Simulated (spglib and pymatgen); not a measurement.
Simulated powder pattern, Fe Kα, λ = 1.93735 Å (kinematic, ideal powder, no thermal factors, no anomalous dispersion; the 14 strongest lines at most, above 1 %, up to 2θ = 90°):

```csv
2θ (°),I/Imax (%)
27.84,37
35.29,43
38.53,14
38.55,7.1
39.21,100
40.35,68
41.56,22
45.02,7.7
49.74,19
57.53,23
64.28,15
65.90,17
70.28,13
76.70,9.9
```

Task: To which candidate does the pattern belong?
A) Hf8FeTe6, Pmmn, origin choice 1 (No. 59), a = 3.7498 Å, b = 25.9264 Å, c = 7.6629 Å, α = β = γ = 90.00°
B) Hf(TlTe)4, R-3, hexagonal axes (No. 148), a = b = 14.8607 Å, c = 14.3497 Å, α = β = 90.00°, γ = 120.00°
C) Tl2TeO6, P321 (No. 150), a = b = 9.1376 Å, c = 5.0199 Å, α = β = 90.00°, γ = 120.00°
D) HfTlF5, P2₁/c (No. 14), a = 7.4474 Å, b = 7.8469 Å, c = 7.8449 Å, α = γ = 90.00°, β = 116.91°

Result: B, Hf(TlTe)4, R-3, hexagonal axes (No. 148), a = b = 14.8607 Å, c = 14.3497 Å, α = β = 90.00°, γ = 120.00°

Other candidates: HfTlF5, DFT-relaxed, Materials Project mp-1212176; Hf8FeTe6, DFT-relaxed, Materials Project mp-623814; Tl2TeO6, DFT-relaxed, Materials Project mp-18191.

Structure: Materials Project mp-984696, relaxed with DFT. By spglib and pymatgen, symprec 0.01 Å.
